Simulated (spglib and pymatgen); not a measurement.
# ErGeRh: one structure

```
CELL_PARAMETERS angstrom
      6.84352     0.00000     0.00000
      0.00000     4.26478     0.00000
      0.00000     0.00000     7.49359
ATOMIC_POSITIONS crystal
  Er 0.50240 0.25000 0.69585
  Er 0.49760 0.75000 0.30415
  Er 0.99760 0.75000 0.19585
  Er 0.00240 0.25000 0.80415
  Ge 0.28778 0.25000 0.10690
  Ge 0.71222 0.75000 0.89310
  Ge 0.21222 0.75000 0.60690
  Ge 0.78778 0.25000 0.39310
  Rh 0.84515 0.75000 0.56601
  Rh 0.15485 0.25000 0.43399
  Rh 0.65485 0.25000 0.06601
  Rh 0.34515 0.75000 0.93399
```

Question: What is the symmetry of this crystal? Give space group, standard cell and sites.

Answer: Orthorhombic, point group mmm, Pearson symbol oP12; the primitive cell holds 12 atoms. Sites, in one of the equivalent choices of origin:

Space group Pnma (No. 62); a = 6.8435 Å, b = 4.2648 Å, c = 7.4936 Å, α = 90.00°, β = 90.00°, γ = 90.00°

```json
[
 {"atom": "Er", "site": "4c", "symmetry": ".m.", "x": "0.0024", "y": "0.2500", "z": "0.8042"},
 {"atom": "Ge", "site": "4c", "symmetry": ".m.", "x": "0.2878", "y": "0.2500", "z": "0.1069"},
 {"atom": "Rh", "site": "4c", "symmetry": ".m.", "x": "0.1549", "y": "0.2500", "z": "0.4340"}
]
```

Structure: Materials Project mp-20043, relaxed with DFT. Analysis: spglib and pymatgen, 0.01 Å.
